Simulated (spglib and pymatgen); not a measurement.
Eu(GeRh)2 in I4/mmm

Space group I4/mmm (No. 139); a = b = 4.1656 Å, c = 10.6154 Å, α = β = γ = 90.00°

```tsv
atom	site	symmetry	x	y	z
Eu	2a	4/mmm	0.0000	0.0000	0.0000
Ge	4e	4mm	0.0000	0.0000	0.3712
Rh	4d	-4m2	0.0000	0.5000	0.2500
```

All Eu atoms are moved by 0.15 Å along [111], the rest is kept.

Task: Which space group has the crystal after this change?

Result: Monoclinic, point group m (order 2, from 16), Pearson symbol mS10. Geometry alone; nothing is said of energy. Sites in one of the equivalent settings:

Space group Cm (No. 8); a = b = 5.891 Å, c = 6.070 Å, α = γ = 90.00°, β = 119.03°

```json
[
 {"atom": "Eu", "site": "2a", "symmetry": "m", "x": "0.0000", "y": "0.0000", "z": "0.0247"},
 {"atom": "Ge", "site": "2a", "symmetry": "m", "x": "0.3712", "y": "0.0000", "z": "0.7424"},
 {"atom": "Ge", "site": "2a", "symmetry": "m", "x": "0.1288", "y": "0.5000", "z": "0.2576"},
 {"atom": "Rh", "site": "4b", "symmetry": "1", "x": "0.5000", "y": "0.2500", "z": "0.5000"}
]
```

Coordinates from mp-626981 of the Materials Project (computed, not measured). Analysis: spglib and pymatgen, 0.01 Å.
